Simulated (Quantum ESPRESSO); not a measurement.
Cs₃BiBr₆: field gradients at the nuclei

```
CELL_PARAMETERS angstrom
      0.00000     6.28933     6.28933
      6.28933     0.00000     6.28933
      6.28933     6.28933     0.00000
ATOMIC_POSITIONS crystal
  Cs 0.75000 0.75000 0.75000
  Cs 0.25000 0.25000 0.25000
  Cs 0.50000 0.50000 0.50000
  Bi 0.00000 0.00000 0.00000
  Br 0.77171 0.22829 0.22829
  Br 0.22829 0.77171 0.77171
  Br 0.22829 0.77171 0.22829
  Br 0.77171 0.22829 0.77171
  Br 0.22829 0.22829 0.77171
  Br 0.77171 0.77171 0.22829
```
The cell comes from the Materials Project (a computed structure). It is Cs3BiBr6 in Fm-3m; whether this form has been observed was not checked. Stability against distortions was not tested.

Convention: |Vzz| is the largest principal value, η_Q = (Vxx − Vyy)/Vzz, |C_Q| = |eQVzz/h|. Cores are frozen. Against all-electron runs on small test molecules, this scheme's |Vzz| missed by −5 % on Br.

Quadrupole moments taken as inputs (sizes, barn, from the tables of PySCF and pymatgen): ¹³³Cs 0.00343, ²⁰⁹Bi 0.516, ⁷⁹Br 0.313.

Q: What do the calculations give at each independent site (field gradients by the PAW reconstruction of the field gradient on a scalar-relativistic PBE ground state (a modified build of Quantum ESPRESSO, JTH datasets), 20 Ha, k-mesh 3×3×3 through Γ)?

A: 
| site | site symmetry | Vzz (a.u.) | η_Q | ∣C_Q∣ (MHz) |
|---|---|---|---|---|
| Cs1 (atoms 1, 2) | -43m | 0 | – | 0 (¹³³Cs) |
| Cs2 (atom 3) | m-3m | 0 | – | 0 (¹³³Cs) |
| Bi (atom 4) | m-3m | 0 | – | 0 (²⁰⁹Bi) |
| Br (atoms 5, 6, 7, 8, 9, 10) | 4mm | 2.025 | 0.00 | 149 (⁷⁹Br) |
